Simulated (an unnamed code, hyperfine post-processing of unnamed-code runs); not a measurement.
# LiMnF3: working out a paramagnetic 7Li shift

A spin-polarised calculation (DFT, PBEsol+U, plane-wave PAW, default files (PAW set soft_2), collinear spin, scalar-relativistic; the unnamed code) with all Mn moments parallel (S = 2.5 each) puts a spin density ρ↑ − ρ↓ of 0.006622 e/Å³, counted along the moments, at one Li nucleus (10 Mn through links of 88 to 93° (8), 108° (4) and 157° (4)). Take g = 2, spin-only moments and Θ = 0 K (a pure Curie law); γ/2π of 7Li is 16.5483 MHz/T.

**Task.** Find the contact field, the hyperfine constant and the contact shift at 320 K and 270 K, supposing that the crystal is a paramagnet with these local moments at both.

1. A spin density ρ_s carries a moment density μB ρ_s, and the contact field is B_c = (2μ₀/3) μB ρ_s. For 1 e/Å³ that is 7.769 T, so B_c = 0.05145 T.

2. With H = A S·I summed over the ions, A = γB_c/(2πS) = 16.5483 × 0.05145 / 2.5 = 0.341 MHz.

3. In a field B0 the paramagnet reaches only a fraction of saturation, M/M_sat = g μB (S + 1) B0 / [3 k_B (T − Θ)]. At 320 K this is 4.8979e-03 per tesla, or 4.60 % at 9.4 T.

4. The shift is that fraction of B_c over B0, so B0 drops out: δ = 0.05145 × 4.8979e-03 × 10⁶ = 252 ppm at 320 K.

5. At 270 K it scales by (320 − Θ)/(270 − Θ) = 1.185, to 299 ppm.

6. The sign says that the spin at the nucleus is parallel to the Mn moments, as where half-filled orbitals delocalise onto the site. Over this level and the 2 others of the session's ladder with the same moment and an open gap (any hybrids aside), the field runs from 0.0297 to 0.0514 T. Orbital and pseudocontact parts are not included.

Wall times in the study that this comes from, which may hold more runs than are used here (unnamed code, LiMnF3, 10 atoms), all on 4 threads of Intel Xeon Platinum 8375C at 2.90GHz (Ice Lake), shared host:

| run | level | k-mesh | cutoff | runs | wall time |
| --- | --- | --- | --- | --- | --- |
| relaxation of atoms and fields at the nuclei | PBEsol+U, spin-polarised | 6×6×3 | 420 eV | 1 | 10 s |
| SCF and fields at the nuclei | PBEsol+U, spin-polarised | 7×7×3 | 420 eV | 3 | 5.5 to 8.7 s each |
| SCF and fields at the nuclei | r2SCAN+U, spin-polarised | 7×7×3 | 500 eV | 1 | 15 s |
| SCF and fields at the nuclei | B3LYP, spin-polarised | 5×5×2 | 420 eV | 1 | 34 s |
| SCF and fields at the nuclei (altered settings) | PBEsol+U, spin-polarised | 7×7×3 | 500 eV | 1 | 7.9 s |

[Hosts, paths, dates, database ids (printed as entryN), source tags and the programs' standing remarks are cut or masked in the printed files.]
